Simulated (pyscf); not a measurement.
A first-order saddle from PySCF, ωB97X-D3(BJ)/def2-SVP:

```
Si
H 1 1.4953
H 1 1.5002 2 105.37
Si 1 2.2082 2 121.39 3 178.96
H 4 1.5193 1 88.55 2 -153.27
H 4 1.5565 5 98.27 1 -70.24
```

Surface: singlet, charge 0. Lowest wavenumbers (cm⁻¹): 602i, 299, 487, 512, 667.

Question: Which two sides does it connect, and which bonds change?

Answer: H₂Si=SiH₂ ⇌ :HSi–SiH₃ [singlet], a hydrogen shift read from left to right: H–Si broken and H–Si formed. At CCSD(T)/def2-TZVPP + ΔMP2(QZVPP) it lies +14.9 kcal/mol from the left side and +8.5 kcal/mol from the right (each side as separated species at their lowest minima found). This is the saddle that the search found; another between the same sides may lie lower. The CCSD(T) − MP2 part came from the unnamed code, without density fitting, on the same reference.
